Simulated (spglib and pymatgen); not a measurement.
Space group R-3m, hexagonal axes (No. 166); a = 5.886 Å, b = 5.886 Å, c = 52.239 Å, α = 90.00°, β = 90.00°, γ = 120.00°

```
atom  site  symmetry       x       y       z
----  ----  --------  ------  ------  ------
Ba      6c        3m  0.0000  0.0000  0.2138
Ba      6c        3m  0.0000  0.0000  0.4162
Ba      6c        3m  0.0000  0.0000  0.2940
Ba      3b       -3m  0.0000  0.0000  0.5000
Ru      6c        3m  0.0000  0.0000  0.0939
Ru      6c        3m  0.0000  0.0000  0.1458
Cl      6c        3m  0.0000  0.0000  0.3557
O      18h        .m  0.1524  0.3049  0.1212
O      18h        .m  0.3205  0.1602  0.0750
O       9d      .2/m  0.5000  0.5000  0.5000
```

Primitive lattice vectors (Å):
```
 2.9430   1.6992  17.4132
-2.9430   1.6992  17.4132
 0.0000  -3.3983  17.4132
```

Compute the reciprocal basis b1, b2, b3 (a_i·b_j = 2π δ_ij).

rows in 1/Å:
```
 1.0675   0.6163   0.1203
-1.0675   0.6163   0.1203
 0.0000  -1.2326   0.1203
```

Zone volume 0.4748 Å⁻³.

Reduce the Γ-centred 5×5×5 Monkhorst–Pack mesh by symmetry and time reversal: how many points are left?

19 of 125.

Give a standard band path and its points in this reciprocal basis.

One answer among several that fit: the path of Hinuma et al. (seekpath, lattice type hR1): Γ–T, T–H_2, H_0–L, L–Γ, Γ–S_0, S_2–F, F–Γ.

```json
[
 {"point": "Γ", "k1": "0.0000", "k2": "0.0000", "k3": "0.0000"},
 {"point": "T", "k1": "0.5000", "k2": "0.5000", "k3": "0.5000"},
 {"point": "H_2", "k1": "0.8270", "k2": "0.1730", "k3": "0.5000"},
 {"point": "H_0", "k1": "0.5000", "k2": "-0.1730", "k3": "0.1730"},
 {"point": "L", "k1": "0.5000", "k2": "0.0000", "k3": "0.0000"},
 {"point": "S_0", "k1": "0.3365", "k2": "-0.3365", "k3": "0.0000"},
 {"point": "S_2", "k1": "0.6635", "k2": "0.0000", "k3": "0.3365"},
 {"point": "F", "k1": "0.5000", "k2": "0.0000", "k3": "0.5000"}
]
```

Structure: Materials Project mp-554143, relaxed with DFT. By spglib and pymatgen, symprec 0.01 Å.
